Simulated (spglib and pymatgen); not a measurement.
Space group P6/mmm (No. 191); a = 9.0915 Å, b = 9.0915 Å, c = 3.8489 Å, α = 90.00°, β = 90.00°, γ = 120.00°

```json
[
 {"atom": "Nd", "site": "1a", "symmetry": "6/mmm", "x": "0.0000", "y": "0.0000", "z": "0.0000"},
 {"atom": "Nd", "site": "2d", "symmetry": "-6m2", "x": "0.3333", "y": "0.6667", "z": "0.5000"},
 {"atom": "Ga", "site": "6k", "symmetry": "m2m", "x": "0.3123", "y": "0.3123", "z": "0.5000"},
 {"atom": "Co", "site": "3f", "symmetry": "mmm", "x": "0.0000", "y": "0.5000", "z": "0.0000"},
 {"atom": "Co", "site": "6l", "symmetry": "mm2", "x": "0.1824", "y": "0.3648", "z": "0.0000"}
]
```

**Question.** What layers does a cut along (101) meet, and what is the surface unit cell?

**Answer.** Surface mesh 9.091 Å × 9.873 Å, angle 117.4°, area 79.68 Å². The stacking repeats (up to a lateral shift) every 3.458 Å. Layers (atoms within 0.1 Å grouped), per mesh:

```tsv
layer	height (Å)	atoms	gap to next (Å)
1	0.00	Co	0.47
2	0.47	Co2 Ga2	0.47
3	0.93	Co	0.63
4	1.57	Ga2 Co2 Nd	0.63
5	2.20	Co Nd	0.63
6	2.82	Nd Co2 Ga2	0.63
```

Structure: Materials Project mp-1189391, relaxed with DFT. (spglib and pymatgen; tolerance 0.01 Å.)
